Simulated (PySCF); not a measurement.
Gas-phase reaction: 2 TaCl3NH + 2 Cl2 = 2 TaCl5 + NH2 + N

Computed with PySCF (xtb for GFN2) and rigid-rotor harmonic-oscillator thermochemistry at 1 bar. † marks an energy on the PBE0/def2-TZVP geometry and frequencies; other levels use their own. MP2 and CCSD(T) freeze the core. Open shells (unrestricted): NH2 (multiplicity 2), N (multiplicity 4); the rest are closed-shell singlets. GFN2 has no spin-polarisation term. B3LYP is the form with VWN-RPA correlation. Ta: scalar-relativistic def2 core potential, no spin-orbit coupling. TaCl3NH: computed as isolated molecules; such fragments, hydroxides, amides, oligomers or adducts are transient or little studied in the gas. MP2 isn't extrapolated to the basis-set limit. CCSD(T) isn't extrapolated to the basis-set limit.

```
level               ΔH°(298 K), kJ
------------------  --------------
B3LYP/def2-TZVP†               138
BLYP/def2-TZVP†                [?]
CCSD(T)/def2-SVP†               33
GFN2-xTB                       [?]
HF/def2-TZVP†                 -219
MP2/def2-SVP†                  [?]
PBE/def2-TZVP†                 [?]
PBE0/def2-QZVP†                112
PBE0/def2-TZVP                 111
ωB97X-V/def2-TZVP†             120
```

Question: Fill in the missing entries.

Answer: 
- BLYP/def2-TZVP†, ΔH°(298 K), kJ: 178
- GFN2-xTB, ΔH°(298 K), kJ: 398
- MP2/def2-SVP†, ΔH°(298 K), kJ: 76
- PBE/def2-TZVP†, ΔH°(298 K), kJ: 171
